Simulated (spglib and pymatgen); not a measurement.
Input:

```yaml
crystal:
  lattice:
    - [9.95108, 0.00000, 0.00000]
    - [0.00000, 5.17514, 0.00000]
    - [-0.26325, 0.00000, 8.51788]
  atoms:
    - { symbol: Cs, position: [0.50000, 0.53189, 0.75000] }
    - { symbol: Cs, position: [0.50000, 0.46811, 0.25000] }
    - { symbol: Nd, position: [0.00000, 0.49559, 0.75000] }
    - { symbol: Nd, position: [0.00000, 0.50441, 0.25000] }
    - { symbol: Mo, position: [0.80660, 0.02242, 0.49213] }
    - { symbol: Mo, position: [0.19340, 0.97758, 0.50787] }
    - { symbol: Mo, position: [0.19340, 0.02242, 0.00787] }
    - { symbol: Mo, position: [0.80660, 0.97758, 0.99213] }
    - { symbol: O, position: [0.64503, 0.11168, 0.98401] }
    - { symbol: O, position: [0.35497, 0.88832, 0.01599] }
    - { symbol: O, position: [0.35497, 0.11168, 0.51599] }
    - { symbol: O, position: [0.64503, 0.88832, 0.48401] }
    - { symbol: O, position: [0.81778, 0.23349, 0.32408] }
    - { symbol: O, position: [0.18222, 0.76651, 0.67592] }
    - { symbol: O, position: [0.18222, 0.23349, 0.17592] }
    - { symbol: O, position: [0.81778, 0.76651, 0.82408] }
    - { symbol: O, position: [0.93107, 0.24600, 0.99678] }
    - { symbol: O, position: [0.06893, 0.75400, 0.00322] }
    - { symbol: O, position: [0.06893, 0.24600, 0.50322] }
    - { symbol: O, position: [0.93107, 0.75400, 0.49678] }
    - { symbol: O, position: [0.81524, 0.23368, 0.66112] }
    - { symbol: O, position: [0.18476, 0.76632, 0.33888] }
    - { symbol: O, position: [0.18476, 0.23368, 0.83888] }
    - { symbol: O, position: [0.81524, 0.76632, 0.16112] }
```

Task: Reduce this cell to its standard setting and name the space group.

Result: Monoclinic, point group 2/m, Pearson symbol mP24; the primitive cell holds 24 atoms. Sites, in one of the equivalent choices of origin:

Space group P2/c (No. 13); a = 9.951 Å, b = 5.175 Å, c = 8.522 Å, α = γ = 90.00°, β = 91.77°

```csv
atom,site,symmetry,x,y,z
Cs,2f,2,0.5000,0.4681,0.2500
Nd,2e,2,0.0000,0.5044,0.2500
Mo,4g,1,0.1934,0.0224,0.0079
O,4g,1,0.3550,0.1117,0.5160
O,4g,1,0.1822,0.2335,0.1759
O,4g,1,0.0689,0.2460,0.5032
O,4g,1,0.1848,0.2337,0.8389
```

The structure is the DFT-relaxed one (GGA, GGA+U or r2SCAN) of Materials Project entry mp-1213270. (spglib and pymatgen; tolerance 0.01 Å.)
